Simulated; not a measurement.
## S on Pt(110): change of the work function

Aim: the work function of Pt(110) at several coverages of S (hollow site), and the dipole that each adsorbate carries.

Program: an electronic-structure code. Level of theory: plane-wave DFT, PBE, built-in PAW, in the first sound run; inputs show where later runs differ. Results are calculated unless marked as measured.

### 1. The starting structure

The cell holds 5 atoms: 5 Pt. Cell: a = 3.920 Å, b = 2.772 Å, c = 23.544 Å, α = 90.0°, β = 90.0°, γ = 90.0°. Vacuum lies along c.

### 2. The clean slab

The bare slab comes first, as the zero from which every change is counted. The two lowest layers are held at bulk places and the upper ones relax. The dipole correction removes the false field that a one-sided slab makes across the periodic vacuum, so each face gets a flat vacuum level of its own.

input.yaml

```yaml
crystal:
  lattice:
    - [3.92, 0.0, 0.0]
    - [0.0, 2.7718585823, 0.0]
    - [0.0, 0.0, 23.5437171645]
  atoms:
    - { symbol: Pt, position: [0.0, 0.0, 0.3822675891] }
    - { symbol: Pt, position: [0.5, 0.5, 0.4411337946] }
    - { symbol: Pt, position: [0.0, 0.0, 0.5] }
    - { symbol: Pt, position: [0.5, 0.5, 0.5588662054] }
    - { symbol: Pt, position: [0.0, 0.0, 0.6177324109] }
kpoints:
  mp_grid: { grid: [8, 11, 1] }
hamiltonian:
  xc: pbe
scf:
  occupations: { method: fermi_dirac, width: 0.1 }
  convergence: { dr2_threshold: 1.0e-08 }
efield:
  axis: 3
  dipole_correction: true
  ramp_position: 0.97
  ramp_width: 0.06
relax:
  f_tol: 0.02
  max_steps: 60
  constraints: [{ sites: [0, 1] }]
output:
  write_potential: true
  write_density: true
  volumetric_format: npy
```

Started as:

```bash
$ dft run input.yaml --threads 4 --pin off --max-ram 12288MiB --backend cpu --events-out ev --progress --plain --runs-dir out
```

Numbers of over 12 decimals in the logs are rounded to 6 here.

Log:

```text
Engine: dft, aarch64-unknown-linux-gnu
Pseudopotentials: kind: paw
Pseudopotential: Pt, paw, valence charge 18, recommended cutoff 420 eV (normal), Pt.paw
Functional definition: PBE
  parameter kappa = 0.804
  parameter beta = 0.066725
  exchange = pbe_x(kappa = kappa, mu = beta*pi^2/3)
  correlation = pbe_c(beta = beta)
Crystal: 5 atoms, lattice volume = 255.819 Å³
Basis set: ecut = 420 eV, 4967 PW (Γ), exchange–correlation on 54×40×320 points (8 copies of the dense FFT grid, shifted against one another)
Bands: 54, of which v1, the nominal top of the filled ones, is band 45 counted from 1 (44 counted from 0)
Symmetry: 4 space group operations
k-points: 30 of 88
Non-local potential: Pt, projectors of the file, l = 0: 3, l = 1: 2, l = 2: 2, l = 3: 1
PAW form: soft (Blöchl's): semilocal exchange-correlation on the pseudo side does not see the compensation charge
PAW one-centre angular grid: Pt, 590 points (default); XC on 64 Gauss nodes
Initial density: superposition of atomic densities (neutral atoms: chi_scale 0, normalization atom), corrected by the library's trained network
Initial wavefunctions: pseudopotential atomic-orbital guess
Functional: x = pbe(κ = 0.804, μ = 0.219515), c = pbe(β = 0.066725)
SCF iter   1: F=—  HF=-62612.572172 eV  |F-HF|=—  |Δ(HF+E_count)|=         —  Δρ=7.74e-3  dr2=8.25e-1  ethr=1.77e-3  p=0.000 e·Å  D=1.11e-13 V/Å  ΔV_dip=-0.00 eV  dr2_dipole=1.74e-7  V_vac-E_F(+/−)=4.98/4.98 eV  ⟨swp⟩=7.9  Hψ=7024  notcnv=0  defer=15
efield: sawtooth ramp at fractional position 0.9700 (set: `efield.ramp_position`, or a place that a band, a saddle search or an elastic batch's reference lends), width 0.0600; the density the first Hamiltonian is built on has a dipole p = 0.000 e·Å; the dipole correction subtracts the counter field D = 1.11e-13 V/Å, which shifts the + side's vacuum level by -0.00 eV against the − side's; the planar-averaged density in the ramp window peaks in size at 3.5e-6 e/Å³
preconditioner: auto → LDOS  [metal: Δε(μ)=0.025 eV  Ē_g=6.779 eV  σ=0.100 eV  W_gap=0.06  n_scr=48 (ndim 8)  ℏωp=16.4 eV  f_vac=0.632  D(μ)=9.45/eV (n_scr^D=66)  β→1.0]
SCF iter   2: F=—  HF=-62612.548402 eV  |F-HF|=—  |Δ(HF+E_count)|=   2.38e-2  Δρ=5.53e-3  dr2=1.13e-1  ethr=9.17e-4  p=-0.000 e·Å  D=-4.04e-6 V/Å  ΔV_dip=0.00 eV  dr2_dipole=1.11e-7  V_vac-E_F(+/−)=5.24/5.24 eV  ⟨swp⟩=2.7  Hψ=2103  notcnv=0  defer=29
SCF iter   3: F=—  HF=-62612.540395 eV  |F-HF|=—  |Δ(HF+E_count)|=   8.01e-3  Δρ=2.23e-3  dr2=7.72e-2  ethr=1.25e-4  p=-0.000 e·Å  D=-8.43e-7 V/Å  ΔV_dip=0.00 eV  dr2_dipole=4.25e-8  V_vac-E_F(+/−)=5.20/5.20 eV  ⟨swp⟩=2.0  Hψ=2506  notcnv=0  defer=29
SCF iter   4: F=—  HF=-62612.536052 eV  |F-HF|=—  |Δ(HF+E_count)|=   4.34e-3  Δρ=9.49e-4  dr2=3.77e-3  ethr=8.57e-5  p=0.000 e·Å  D=2.96e-7 V/Å  ΔV_dip=-0.00 eV  dr2_dipole=2.87e-9  V_vac-E_F(+/−)=5.28/5.28 eV  ⟨swp⟩=1.6  Hψ=1648  notcnv=0  defer=29
SCF iter   5: F=—  HF=-62612.536550 eV  |F-HF|=—  |Δ(HF+E_count)|=   4.98e-4  Δρ=3.29e-4  dr2=4.45e-4  ethr=4.18e-6  p=0.000 e·Å  D=3.53e-7 V/Å  ΔV_dip=-0.00 eV  dr2_dipole=3.46e-10  V_vac-E_F(+/−)=5.28/5.28 eV  ⟨swp⟩=2.0  Hψ=2410  notcnv=0  defer=29
SCF iter   6: F=—  HF=-62612.536548 eV  |F-HF|=—  |Δ(HF+E_count)|=   2.15e-6  Δρ=1.62e-4  dr2=1.29e-4  ethr=4.95e-7  p=0.000 e·Å  D=2.34e-7 V/Å  ΔV_dip=-0.00 eV  dr2_dipole=1.52e-11  V_vac-E_F(+/−)=5.28/5.28 eV  ⟨swp⟩=2.0  Hψ=2344  notcnv=0  defer=29
SCF iter   7: F=—  HF=-62612.536542 eV  |F-HF|=—  |Δ(HF+E_count)|=   6.11e-6  Δρ=7.44e-5  dr2=2.59e-5  ethr=1.44e-7  p=0.000 e·Å  D=7.07e-8 V/Å  ΔV_dip=-0.00 eV  dr2_dipole=3.58e-12  V_vac-E_F(+/−)=5.28/5.28 eV  ⟨swp⟩=1.8  Hψ=1866  notcnv=0  defer=29
SCF iter   8: F=—  HF=-62612.536540 eV  |F-HF|=—  |Δ(HF+E_count)|=   2.12e-6  Δρ=1.78e-5  dr2=1.52e-6  ethr=2.88e-8  p=0.000 e·Å  D=5.51e-9 V/Å  ΔV_dip=-0.00 eV  dr2_dipole=1.35e-12  V_vac-E_F(+/−)=5.28/5.28 eV  ⟨swp⟩=2.0  Hψ=2325  notcnv=0  defer=29
SCF iter   9: F=—  HF=-62612.536575 eV  |F-HF|=—  |Δ(HF+E_count)|=   3.56e-5  Δρ=6.86e-6  dr2=2.12e-7  ethr=1.69e-9  p=-0.000 e·Å  D=-1.42e-8 V/Å  ΔV_dip=0.00 eV  dr2_dipole=5.79e-12  V_vac-E_F(+/−)=5.28/5.28 eV  ⟨swp⟩=2.0  Hψ=2417  notcnv=0  defer=29
SCF iter  10: F=—  HF=-62612.536575 eV  |F-HF|=—  |Δ(HF+E_count)|=   1.49e-7  Δρ=2.68e-6  dr2=2.62e-8  ethr=2.35e-10  p=-0.000 e·Å  D=-1.33e-8 V/Å  ΔV_dip=0.00 eV  dr2_dipole=1.23e-12  V_vac-E_F(+/−)=5.28/5.28 eV  ⟨swp⟩=2.0  Hψ=2320  notcnv=0  defer=29
SCF iter  11: F=-62612.536575 eV  HF=-62612.536575 eV  |F-HF|=3.59e-9  |Δ(HF+E_count)|=   3.20e-8  Δρ=6.77e-7  dr2=3.10e-9  ethr=1.11e-11  p=0.000 e·Å  D=2.19e-10 V/Å  ΔV_dip=-0.00 eV  dr2_dipole=1.49e-13  V_vac-E_F(+/−)=5.28/5.28 eV  ⟨swp⟩=10.0  Hψ=11389  notcnv=0
SCF 1 converged in 11 iterations: F = -62612.536575 eV  dr2 = 3.10e-9
  greatest PAW one-centre occupation: 1.000 electrons in one spin orbital (limit 2), on the Pt atom at site 2 (counted from 0), in its partial waves of l = 0
relax step   1: F+E_penalty+E_count = -62612.53657549 eV  Δ(F+E_penalty+E_count) = +0.000e0 eV  max|allowed force component| = 1.234e0 eV/Å  Δτ_max = 0.0000 Å  (11 SCF iters, accepted)
Initial density: handed on by an earlier stage of this run
Initial wavefunctions: those handed on with the density
iter 1 solved again at ethr=1.38e-3 eV; its pass at ethr=3.10e-3 eV (dr2=1.25e0 eV) is discarded
SCF iter   1: F=—  HF=-62612.660515 eV  |F-HF|=—  |Δ(HF+E_count)|=         —  Δρ=1.11e-2  dr2=1.22e0  ethr=1.38e-3  p=-0.000 e·Å  D=-6.94e-7 V/Å  ΔV_dip=0.00 eV  dr2_dipole=2.88e-1  V_vac-E_F(+/−)=5.27/5.27 eV  ⟨swp⟩=1.0  Hψ=6257  notcnv=0  defer=23
efield: sawtooth ramp at fractional position 0.9700 (set: `efield.ramp_position`, or a place that a band, a saddle search or an elastic batch's reference lends), width 0.0600; the density the first Hamiltonian is built on has a dipole p = -0.000 e·Å; the dipole correction subtracts the counter field D = -6.94e-7 V/Å, which shifts the + side's vacuum level by +0.00 eV against the − side's; the planar-averaged density in the ramp window peaks in size at 2.0e-6 e/Å³
preconditioner: auto → LDOS  [metal: Δε(μ)=0.011 eV  Ē_g=6.855 eV  σ=0.100 eV  W_gap=0.03  n_scr=48 (ndim 8)  ℏωp=16.4 eV  f_vac=0.631  D(μ)=9.88/eV (n_scr^D=70)  β→1.0]
SCF iter   2: F=—  HF=-62612.641042 eV  |F-HF|=—  |Δ(HF+E_count)|=   1.95e-2  Δρ=4.08e-3  dr2=5.77e-2  ethr=1.35e-3  p=-0.002 e·Å  D=-1.37e-3 V/Å  ΔV_dip=0.03 eV  dr2_dipole=2.69e-3  V_vac-E_F(+/−)=5.33/5.30 eV  ⟨swp⟩=2.2  Hψ=1938  notcnv=0  defer=23
[...]
SCF iter   3: F=—  HF=-62612.634213 eV  |F-HF|=—  |Δ(HF+E_count)|=   2.20e-4  Δρ=7.54e-4  dr2=4.99e-3  ethr=5.00e-6  p=-0.002 e·Å  D=-1.64e-3 V/Å  ΔV_dip=0.04 eV  dr2_dipole=5.15e-4  V_vac-E_F(+/−)=5.33/5.30 eV  ⟨swp⟩=3.0  Hψ=2950  notcnv=0  defer=30
SCF iter   4: F=—  HF=-62612.633755 eV  |F-HF|=—  |Δ(HF+E_count)|=   4.58e-4  Δρ=1.79e-4  dr2=2.84e-4  ethr=5.00e-6  p=-0.002 e·Å  D=-1.25e-3 V/Å  ΔV_dip=0.03 eV  dr2_dipole=1.21e-6  V_vac-E_F(+/−)=5.32/5.29 eV  ⟨swp⟩=2.0  Hψ=2394  notcnv=0  defer=30
SCF iter   5: F=—  HF=-62612.633742 eV  |F-HF|=—  |Δ(HF+E_count)|=   1.37e-5  Δρ=1.08e-4  dr2=6.85e-5  ethr=3.15e-7  p=-0.002 e·Å  D=-1.35e-3 V/Å  ΔV_dip=0.03 eV  dr2_dipole=2.18e-7  V_vac-E_F(+/−)=5.33/5.29 eV  ⟨swp⟩=2.0  Hψ=2358  notcnv=0  defer=30
SCF iter   6: F=—  HF=-62612.633728 eV  |F-HF|=—  |Δ(HF+E_count)|=   1.31e-5  Δρ=3.85e-5  dr2=1.37e-5  ethr=7.61e-8  p=-0.002 e·Å  D=-1.40e-3 V/Å  ΔV_dip=0.03 eV  dr2_dipole=7.13e-10  V_vac-E_F(+/−)=5.33/5.29 eV  ⟨swp⟩=2.0  Hψ=2303  notcnv=0  defer=30
SCF iter   7: F=—  HF=-62612.633724 eV  |F-HF|=—  |Δ(HF+E_count)|=   3.95e-6  Δρ=1.51e-5  dr2=1.13e-6  ethr=1.52e-8  p=-0.002 e·Å  D=-1.43e-3 V/Å  ΔV_dip=0.03 eV  dr2_dipole=1.60e-8  V_vac-E_F(+/−)=5.33/5.29 eV  ⟨swp⟩=2.0  Hψ=2304  notcnv=0  defer=30
SCF iter   8: F=—  HF=-62612.633768 eV  |F-HF|=—  |Δ(HF+E_count)|=   4.32e-5  Δρ=4.93e-6  dr2=1.65e-7  ethr=1.25e-9  p=-0.002 e·Å  D=-1.42e-3 V/Å  ΔV_dip=0.03 eV  dr2_dipole=9.17e-9  V_vac-E_F(+/−)=5.33/5.29 eV  ⟨swp⟩=2.0  Hψ=2369  notcnv=0  defer=30
SCF iter   9: F=—  HF=-62612.633768 eV  |F-HF|=—  |Δ(HF+E_count)|=   1.22e-7  Δρ=2.54e-6  dr2=3.38e-8  ethr=1.83e-10  p=-0.002 e·Å  D=-1.42e-3 V/Å  ΔV_dip=0.03 eV  dr2_dipole=2.59e-10  V_vac-E_F(+/−)=5.33/5.29 eV  ⟨swp⟩=2.0  Hψ=1976  notcnv=0  defer=30
SCF iter  10: F=-62612.633768 eV  HF=-62612.633768 eV  |F-HF|=9.98e-9  |Δ(HF+E_count)|=   2.86e-8  Δρ=1.11e-6  dr2=6.23e-9  ethr=1.11e-11  p=-0.002 e·Å  D=-1.41e-3 V/Å  ΔV_dip=0.03 eV  dr2_dipole=5.44e-11  V_vac-E_F(+/−)=5.33/5.29 eV  ⟨swp⟩=9.5  Hψ=10758  notcnv=0
SCF 3 converged in 10 iterations: F = -62612.633768 eV  dr2 = 6.23e-9
relax step   3: F+E_penalty+E_count = -62612.63376782 eV  Δ(F+E_penalty+E_count) = -5.569e-3 eV  max|allowed force component| = 3.701e-2 eV/Å  Δτ_max = 0.0269 Å  (10 SCF iters, accepted)
SCF iter   1: F=—  HF=-62612.633891 eV  |F-HF|=—  |Δ(HF+E_count)|=         —  Δρ=3.64e-4  dr2=3.41e-4  ethr=6.49e-5  p=-0.002 e·Å  D=-1.41e-3 V/Å  ΔV_dip=0.03 eV  dr2_dipole=2.34e-5  V_vac-E_F(+/−)=5.33/5.29 eV  ⟨swp⟩=2.0  Hψ=2407  notcnv=0  defer=30
efield: sawtooth ramp at fractional position 0.9700 (set: `efield.ramp_position`, or a place that a band, a saddle search or an elastic batch's reference lends), width 0.0600; the density the first Hamiltonian is built on has a dipole p = -0.002 e·Å; the dipole correction subtracts the counter field D = -1.41e-3 V/Å, which shifts the + side's vacuum level by +0.03 eV against the − side's; the planar-averaged density in the ramp window peaks in size at 1.7e-6 e/Å³
preconditioner: auto → LDOS  [metal: Δε(μ)=0.005 eV  Ē_g=6.853 eV  σ=0.100 eV  W_gap=0.01  n_scr=48 (ndim 8)  ℏωp=16.4 eV  f_vac=0.630  D(μ)=10.04/eV (n_scr^D=70)  β→1.0]
SCF iter   2: F=—  HF=-62612.633885 eV  |F-HF|=—  |Δ(HF+E_count)|=   6.00e-6  Δρ=1.68e-4  dr2=1.53e-4  ethr=3.79e-7  p=-0.002 e·Å  D=-1.31e-3 V/Å  ΔV_dip=0.03 eV  dr2_dipole=2.45e-5  V_vac-E_F(+/−)=5.32/5.29 eV  ⟨swp⟩=2.4  Hψ=3144  notcnv=0  defer=30
SCF iter   3: F=—  HF=-62612.633860 eV  |F-HF|=—  |Δ(HF+E_count)|=   2.50e-5  Δρ=5.55e-5  dr2=2.63e-5  ethr=1.70e-7  p=-0.002 e·Å  D=-1.30e-3 V/Å  ΔV_dip=0.03 eV  dr2_dipole=2.28e-7  V_vac-E_F(+/−)=5.32/5.29 eV  ⟨swp⟩=2.0  Hψ=2617  notcnv=0  defer=30
SCF iter   4: F=—  HF=-62612.633853 eV  |F-HF|=—  |Δ(HF+E_count)|=   7.17e-6  Δρ=2.93e-5  dr2=4.84e-6  ethr=2.93e-8  p=-0.002 e·Å  D=-1.27e-3 V/Å  ΔV_dip=0.03 eV  dr2_dipole=1.99e-9  V_vac-E_F(+/−)=5.32/5.29 eV  ⟨swp⟩=2.0  Hψ=2353  notcnv=0  defer=30
SCF iter   5: F=—  HF=-62612.633894 eV  |F-HF|=—  |Δ(HF+E_count)|=   4.08e-5  Δρ=1.28e-5  dr2=1.59e-6  ethr=5.38e-9  p=-0.002 e·Å  D=-1.25e-3 V/Å  ΔV_dip=0.03 eV  dr2_dipole=1.56e-8  V_vac-E_F(+/−)=5.32/5.29 eV  ⟨swp⟩=1.7  Hψ=1851  notcnv=0  defer=30
SCF iter   6: F=—  HF=-62612.633894 eV  |F-HF|=—  |Δ(HF+E_count)|=   5.12e-7  Δρ=3.72e-6  dr2=9.83e-8  ethr=1.77e-9  p=-0.002 e·Å  D=-1.24e-3 V/Å  ΔV_dip=0.03 eV  dr2_dipole=2.25e-9  V_vac-E_F(+/−)=5.32/5.29 eV  ⟨swp⟩=1.3  Hψ=1625  notcnv=0  defer=30
SCF iter   7: F=-62612.633894 eV  HF=-62612.633894 eV  |F-HF|=6.24e-9  |Δ(HF+E_count)|=   6.65e-8  Δρ=1.10e-6  dr2=7.07e-9  ethr=1.11e-11  p=-0.002 e·Å  D=-1.23e-3 V/Å  ΔV_dip=0.03 eV  dr2_dipole=3.17e-10  V_vac-E_F(+/−)=5.32/5.29 eV  ⟨swp⟩=8.7  Hψ=12315  notcnv=0
SCF 4 converged in 7 iterations: F = -62612.633894 eV  dr2 = 7.07e-9
relax step   4: F+E_penalty+E_count = -62612.63389414 eV  Δ(F+E_penalty+E_count) = -1.263e-4 eV  max|allowed force component| = 1.859e-3 eV/Å  Δτ_max = 0.0074 Å  (7 SCF iters, accepted)
NSCF: frozen V_eff on 30 k-points
the band table was solved once a step of the walk had ended and its energy, with any forces and stress, was formed, with the checks that follow a solve (8523 applications of the Hamiltonian). They found nothing against the state; the energy, forces and stress were not computed again (output.eigenvalues in the input reference)
SCF converged after 7 iterations
Free energy (F): -62612.633894 eV
Harris-Foulkes:  -62612.633894 eV  (|F-HF|=6.24e-9)
Internal energy: -62612.312920 eV  (E = F + TS)
E sigma→0 (E₀):  -62612.473407 eV
Entropy (-TS):   -0.320975 eV (-64.195 meV/atom)
Fermi energy:    3.101517 eV
Dipole field:    D = -0.001256 V/Å  (p = -0.001775 e·Å, saw-weighted, corrected)
Work function:   Φ+ = 5.3228 eV   Φ− = 5.2933 eV
Levels:          The Fermi level and band energies are counted from a zero that moves with the ramp; work functions are not
--- Per-component energies (eV) ---
  E_band       = -2423.957915
  E_kinetic    = 3182.389378
  E_local      = -138371.651199  (includes V_loc(G=0)·N_el)
  E_nonlocal   = 1001.743562
  E_hartree    = 67357.157366
  E_xc         = -1303.893099
  E_vxc        = -1507.130395  (∫ρ·V_xc dr)
  E_paw        = -47270.681356  (= ΣΔE_a)
  E_vpaw       = -1443.646941  (= ΣTr[D̂ρ^β])
  E_aug_tail   = 0.000988  (compensation charges beyond the density's cutoff)
  E_efield     = 0.000001  (sawtooth field / dipole correction)
  E_vefield    = 0.005415  (∫n·V_field dr)
  E_ewald      = 52792.621440
  E_smearing   = -0.320975  (= −TS)
  E_closure    = -0.000000  (closes the sum)
  Σ components = -62612.633894   (vs F -62612.633894, Δ=0.00e0)
--- Forces (eV/Å), atoms counted from 1 ---
  atom   1  Pt     0.00000000     0.00000000     0.67610128
  atom   2  Pt     0.00000000     0.00000000    -0.67901846
  atom   3  Pt     0.00000000     0.00000000     0.00099640
  atom   4  Pt     0.00000000     0.00000000     0.00185936
  atom   5  Pt     0.00000000     0.00000000     0.00004106
  max |Σ_I F_I| component: 2.04e-5 eV/Å
--- Band table (eV; the first three rows and the last of 30) ---
  k-point 0: bands = [... 41 lower, 2.0854, 2.3190, 2.7127, 2.9728, 2.9799, 3.1498, 3.5634, 4.7305, ... 5 higher]
  k-point 1: bands = [... 41 lower, 2.1780, 2.3054, 2.4796, 2.8351, 3.0904, 3.1601, 3.4145, 4.9337, ... 5 higher]
  k-point 2: bands = [... 41 lower, 2.2371, 2.2692, 2.4175, 2.7409, 2.9844, 3.3596, 3.5746, 5.4846, ... 5 higher]
  k-point 29: bands = [... 41 lower, 3.0941, 3.0978, 3.1468, 3.2864, 4.3105, 4.6684, 6.8948, 7.4679, ... 5 higher]
--- Relaxed structure (4 steps of the walk, 4 accepted, 0 SCFs on fresh bases) ---
  F+E_penalty+E_count = -62612.63389414 eV   max|allowed force component| = 1.859e-3 eV/Å
  atoms:
    - { symbol: Pt, position: [0.0, 0.0, 0.3822675891] }
    - { symbol: Pt, position: [0.5, 0.5, 0.4411337946] }
    - { symbol: Pt, position: [0.0, 0.0, 0.501610] }
    - { symbol: Pt, position: [0.5, 0.5, 0.566494] }
    - { symbol: Pt, position: [0.0, 0.0, 0.618665] }
```

The job ended after 40 s (4 threads of Arm Neoverse V1, shared host; peak memory 0.72 GiB; 2.6 min of CPU time).

Relaxation path:

```tsv
step	energy less that of the first step (eV)	largest force component (eV/Å)
1	0.0000	1.2338
2	-0.0916	0.2632
3	-0.0972	0.0370
4	-0.0973	0.0019
```

Forces are held to the 4 operations that the run works with; a distortion that breaks them can't arise in this run.

The atoms that moved most (Å):

```tsv
atom	dx	dy	dz	length
Pt4	0.000	0.000	0.180	0.180
Pt3	0.000	0.000	0.038	0.038
Pt5	0.000	0.000	0.022	0.022
```

Final coordinates:

```xyz
5
Lattice="3.9200 0.0000 0.0000 0.0000 2.7719 0.0000 0.0000 0.0000 23.5437" Properties=species:S:1:pos:R:3
Pt    0.0000    0.0000    9.0000
Pt    1.9600    1.3859   10.3859
Pt    0.0000    0.0000   11.8098
Pt    1.9600    1.3859   13.3374
Pt    0.0000    0.0000   14.5657
```

This step gave:

```yaml
energy_at_zero_smearing: -62612.4734 eV
work_function_upper_face: 5.323 eV
work_function_lower_face: 5.293 eV
dipole_along_the_normal: -0.001775 e·Å
step_between_the_vacuum_levels: 0.02957 eV
```

Running mean over 1.386 Å of the planar mean; the ramp of the sawtooth is left out. Table of electron's electrostatic potential energy less the Fermi level by z:

```tsv
z (Å)	electron's electrostatic potential energy less the Fermi level (eV)
3.0	5.29
3.5	5.29
4.0	5.29
4.5	5.29
5.0	5.29
5.5	5.29
6.0	5.27
6.5	5.22
7.0	4.98
7.5	4.03
8.0	0.278
8.5	-5.78
9.0	-10.2
9.5	-11.5
10.0	-11.8
10.5	-11.8
11.0	-11.7
11.5	-11.6
12.0	-11.1
12.5	-10.5
13.0	-11.2
13.5	-13.0
14.0	-13.6
14.5	-11.8
15.0	-6.86
15.5	-0.518
16.0	3.73
16.5	4.95
17.0	5.23
17.5	5.30
18.0	5.32
18.5	5.32
19.0	5.32
19.5	5.32
20.0	5.32
20.5	5.32
```

The relaxation took 4 steps and lowered the energy by 0.097 eV; the largest force on the free atoms ends at 0.0019 eV/Å.

The work function of the upper face is 5.32 eV.

[end of part 1 of 4]

[Logs are printed without paths, hosts, clocks, repeated set-up lines and the standing remarks that a program may print on its own settings, such as how far it seeks lower states.]

[Hosts, paths, dates, database ids (printed as entryN), source tags and the programs' standing remarks are cut or masked in the printed files.]

[Maps of the electrostatic potential energy from the program leave out the sawtooth potential of an applied field or a dipole correction, so their vacuum need not be flat; planar profiles and work functions include it.]
